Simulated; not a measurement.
Zero-point energy: PBE against PBE0 for 11 period-3 main-group species (kcal/mol; each level at its own relaxed geometries; where no basis is named, def2-TZVP; DFT functionals carry a dispersion term only where D3 is named).

```json
[
 {"species": "[AlH2(NMe3)]+, singlet", "quantity": "harmonic zero-point energy", "PBE": "83.17", "PBE0": "85.84", "PBE − PBE0": "-2.68"},
 {"species": "cyclotrisilazane, singlet", "quantity": "harmonic zero-point energy", "PBE": "61.96", "PBE0": "64.03", "PBE − PBE0": "-2.07"},
 {"species": "BH3(SMe2), singlet", "quantity": "harmonic zero-point energy", "PBE": "65.30", "PBE0": "67.29", "PBE − PBE0": "-1.99"},
 {"species": "CH10Si4 (SMILES [SiH3][Si@@H]1C[SiH2][SiH2]1), singlet", "quantity": "harmonic zero-point energy", "PBE": "57.46", "PBE0": "59.36", "PBE − PBE0": "-1.89"},
 {"species": "C2H7NSi (SMILES [H]/N=C\\[SiH2]C), singlet", "quantity": "harmonic zero-point energy", "PBE": "51.49", "PBE0": "53.23", "PBE − PBE0": "-1.74"},
 {"species": "C2H8Al2, [CH3][AlH][CH2][AlH2] (C1), singlet", "quantity": "harmonic zero-point energy", "PBE": "49.29", "PBE0": "50.66", "PBE − PBE0": "-1.37"},
 {"species": "CH6Cl2Si2 (SMILES ClC[SiH2][SiH2]Cl), singlet", "quantity": "harmonic zero-point energy", "PBE": "39.14", "PBE0": "40.48", "PBE − PBE0": "-1.34"},
 {"species": "C2H4OSi (SMILES OC1=C[SiH2]1), singlet", "quantity": "harmonic zero-point energy", "PBE": "31.63", "PBE0": "32.92", "PBE − PBE0": "-1.29"},
 {"species": "H4O3Si3, bonds 1 H–O, 3 H–Si, 5 O–Si, 1 Si–Si (C1), singlet", "quantity": "harmonic zero-point energy", "PBE": "30.69", "PBE0": "31.94", "PBE − PBE0": "-1.25"},
 {"species": "Cl2H6Si3 (SMILES [SiH3][Si@H](Cl)[SiH2]Cl), singlet", "quantity": "harmonic zero-point energy", "PBE": "33.08", "PBE0": "34.21", "PBE − PBE0": "-1.13"},
 {"species": "AlCl(OH)2, singlet", "quantity": "harmonic zero-point energy", "PBE": "17.72", "PBE0": "18.36", "PBE − PBE0": "-0.64"}
]
```

Over these rows PBE lies above PBE0 in 0 and below it in 11. Mean signed difference -1.58 kcal/mol (median -1.37), mean absolute 1.58 kcal/mol. Range: -2.68 ([AlH2(NMe3)]+, singlet) to -0.64 (AlCl(OH)2, singlet); the mean absolute value is 3.2 % of the mean PBE0 value.

PBE0 is itself an approximate functional, so these are differences between two approximations. How the rows were picked: each rests on the lowest structure that PBE0 found for a species, here main-group singlets alone, and only if it has the bonds drawn (isomer and cluster sets apart). 216 such values of this class stand on points that pass the checks (modes over 15 cm⁻¹, clear bonding, no singlet with degenerate open orbitals and, where defined, T1 under 0.022 for singlets or 0.03 for open shells and <S²> within 0.1 of the pure value); species with a large T1 in CCSD(T) are not taken. For 206 of them PBE reaches like points (same bonds, angles within 12°, torsions within 30°, angle sums at three-coordinate atoms within 8°) that pass too; the other 10 are left out, so the spread may be understated. These 11, one a species, are a random draw from those not tabulated elsewhere. Differences are taken before rounding.
